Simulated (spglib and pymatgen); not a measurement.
Film: Ir3Ru, I4/mmm (No. 139), a = b = 3.8341 Å, c = 7.6751 Å, α = β = γ = 90.00°.

Substrate: SrTiO3, Pm-3m (No. 221), a = b = c = 3.9127 Å, α = β = γ = 90.00°; face (111).

**Question.** Find a small coincidence cell for low-index faces of Ir3Ru on SrTiO3 (111), and its misfit.

**Answer.** One answer among several that fit: lattice matching after Zur and McGill, cells up to 250 Å², about 3 % in length and 1 % in angle, strain as put on the film; geometry alone, chemistry at the interface ignored.

| film face | film meshes | substrate meshes | area (Å²) | side 1 (Å) | side 2 (Å) | angle (°) | strain 1 (%) | strain 2 (%) |
|---|---|---|---|---|---|---|---|---|
| (001) | 9 | 5 | 132.6 | 5.53 | 24.12 | 83.4 | +2.1 | -1.8 |
| (100) | none | – | – | – | – | – | – | – |
| (110) | 9 | 7 | 185.6 | 5.53 | 33.66 | 85.3 | +2.1 | -2.8 |
| (101) | none | – | – | – | – | – | – | – |

SrTiO3: Coordinates from mp-5229 of the Materials Project (computed, not measured).

Coordinates from mp-974358 of the Materials Project (computed, not measured). (spglib and pymatgen; tolerance 0.01 Å.)
